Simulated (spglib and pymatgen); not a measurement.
A powder of Zr$_{6}$Al$_{16}$Co$_{7}$ is cubic.

Simulated powder pattern, Cu Kα, λ = 1.54184 Å (kinematic, ideal powder, no thermal factors, no anomalous dispersion; the 18 strongest lines at most, above 1 %, up to 2θ = 90°):

```csv
2θ (°),I/Imax (%)
20.87,8.5
29.68,38
32.41,33
36.56,39
38.86,84
42.47,100
45.18,18
50.26,10
54.42,8.9
58.91,17
61.62,9.3
63.21,12
65.81,25
67.35,9.8
71.86,13
79.14,17
82.95,12
83.42,9.6
```

**Question.** Assign Miller indices and find the cell.

**Answer.** Centring F, a = b = c = 12.0412 Å, α = β = γ = 90.00°. Lines: 20.87° (220), 29.68° (400), 32.41° (331), 36.56° (422), 38.86° (333)+(511), 42.47° (440), 45.18° (600)+(442), 50.26° (622), 54.42° (551)+(711), 58.91° (731)+(553), 61.62° (800), 63.21° (733), 65.81° (822)+(660), 67.35° (555)+(751), 71.86° (842), 79.14° (933)+(771), 82.95° (773)+(951), 83.42° (666)+(10 2 2). The structure behind the pattern has space group Fm-3m (No. 225); the lines alone need not fix it.

Structure: Materials Project mp-1194423, relaxed with DFT. Analysis: spglib and pymatgen, 0.01 Å.
